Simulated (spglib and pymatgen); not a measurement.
**PbIBr: a form to analyse**

Space group Pnma (No. 62); a = 8.9572 Å, b = 4.5184 Å, c = 10.8795 Å, α = 90.00°, β = 90.00°, γ = 90.00°

| atom | site | symmetry | x | y | z |
|---|---|---|---|---|---|
| Pb | 4c | .m. | 0.3509 | 0.2500 | 0.3459 |
| I | 4c | .m. | 0.0014 | 0.7500 | 0.3238 |
| Br | 4c | .m. | 0.1569 | 0.2500 | 0.0495 |

List the strongest reflections for Cu Kα radiation (λ = 1.54184 Å).

Simulated powder pattern, Cu Kα, λ = 1.54184 Å (kinematic, ideal powder, no thermal factors, no anomalous dispersion; the 30 strongest lines at most, above 1 %, up to 2θ = 90°):

```tsv
2θ (°)	d (Å)	I/Imax (%)	hkl
12.80	6.915	15	(101)
16.29	5.440	9.6	(002)
19.09	4.650	26	(102)
21.29	4.173	10	(011)
21.46	4.141	28	(201)
27.53	3.240	100	(112)
28.05	3.181	12	(210)
29.25	3.053	44	(211)
31.06	2.879	38	(301)
31.64	2.828	11	(013)
32.61	2.746	20	(212)
32.93	2.720	7.1	(004)
33.22	2.697	43	(113)
34.46	2.603	15	(104)
39.08	2.305	24	(303)
39.80	2.265	11	(312)
39.90	2.259	27	(020)
39.98	2.255	16	(114)
43.79	2.067	15	(214)
45.75	1.983	8.3	(221)
46.00	1.973	31	(411)
46.39	1.957	15	(205)
51.41	1.777	21	(321)+(106)
53.73	1.706	8.5	(124)
57.08	1.613	16	(323)
58.60	1.575	8.5	(216)
61.25	1.513	12	(513)
62.82	1.479	12	(225)
65.10	1.433	8.9	(132)
79.88	1.201	9.3	(712)
```

Structure: Materials Project mp-571465, relaxed with DFT. Worked out with spglib and pymatgen to 0.01 Å.
